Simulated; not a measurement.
DFT, LDA, plane waves, the program's default PAW files: CsSnI3, atoms displaced (from the phase in space group 221, mp-614013) (SnI3Cs), 5 atoms. Basis and mesh were picked for this test and aren't claimed converged.

```yaml
cell: 6.29, 6.29, 6.29 Å; 90, 90, 90°
distance_to_the_nearest_atom: 3.07 to 4.41 Å
task: single point
k mesh: 4×4×4
hamiltonian.xc: lda
kind_of_files: paw
scf.occupations.method: fermi_dirac
scf.occupations.width: 0.05 eV
output.forces: true
binding of workers (--pin): off
k-point pools (--kpoint-pools): 1
memory maximum (--max-ram): 8GiB
accuracy: medium (default)
basis.precision: auto (default)
basis.xc_grid: 1 (default)
scf.mixing.algorithm: auto (default)
scf.mixing.preconditioner: auto (default)
scf.convergence.dr2_threshold: 2.48411e-07 (default)
scf.lower_state_search: light (default)
k-points after symmetry: 36
bands_at_the_start: 42
electrons: 74
plane waves at Γ: 4945
cutoff (eV): 420
FFT grid: 45×45×45
symmetry_operations: 1
```

One run each.

All on 4 threads. Base settings, kept where nothing else is said: scf.eigensolver.kind = auto (default), scf.eigensolver.mixed_precision = false (default), scf.eigensolver.cushion = auto (default), scf.eigensolver.full_accuracy = false (default), scf.algorithm = auto (default) (scf.eigensolver.max_subspace_factor, scf.eigensolver.real_solve not set). The settings tried:
- scf.eigensolver.kind = davidson, scf.eigensolver.max_subspace_factor = 2
- scf.eigensolver.kind = davidson, scf.eigensolver.max_subspace_factor = 6
- scf.eigensolver.kind = davidson
- scf.algorithm = direct_min
- scf.eigensolver.real_solve = false
- the base settings
- scf.algorithm = density_mixing
- scf.eigensolver.kind = davidson, scf.eigensolver.cushion = true
- scf.eigensolver.kind = davidson, scf.eigensolver.mixed_precision = true
- scf.eigensolver.full_accuracy = true
- scf.eigensolver.mixed_precision = true

Problem. Name the extremes by applications of H to a band: fewest, most, and any that don't converge.

Solution. Fewest applications of H to a band, with those close behind: scf.eigensolver.real_solve = false (24792); the base settings (25043); scf.algorithm = density_mixing (25043). Most among those that reach the base run's result: scf.algorithm = direct_min (76421). All converged.

```
setting                                                                   applications of H to a band  SCF iterations (all cycles of the run, searches included)        end
------------------------------------------------------------------------  ---------------------------  ---------------------------------------------------------  ---------
scf.eigensolver.real_solve = false                                                              24792                                                          7  converged
the base settings                                                                               25043                                                          7  converged
scf.algorithm = density_mixing                                                                  25043                                                          7  converged
scf.eigensolver.kind = davidson, scf.eigensolver.max_subspace_factor = 6                        32990                                                          6  converged
scf.eigensolver.kind = davidson, scf.eigensolver.cushion = true                                 35576                                                          6  converged
scf.eigensolver.kind = davidson, scf.eigensolver.mixed_precision = true                         42828                                                          6  converged
scf.eigensolver.mixed_precision = true                                                          42828                                                          6  converged
scf.eigensolver.kind = davidson, scf.eigensolver.max_subspace_factor = 2                        42974                                                          7  converged
scf.eigensolver.kind = davidson                                                                 43049                                                          6  converged
scf.eigensolver.full_accuracy = true                                                            54677                                                          6  converged
scf.algorithm = direct_min                                                                      76421                                                          6  converged
```

An iteration's cost differs between solvers, so these counts don't give the time.

Keys are those of the program.
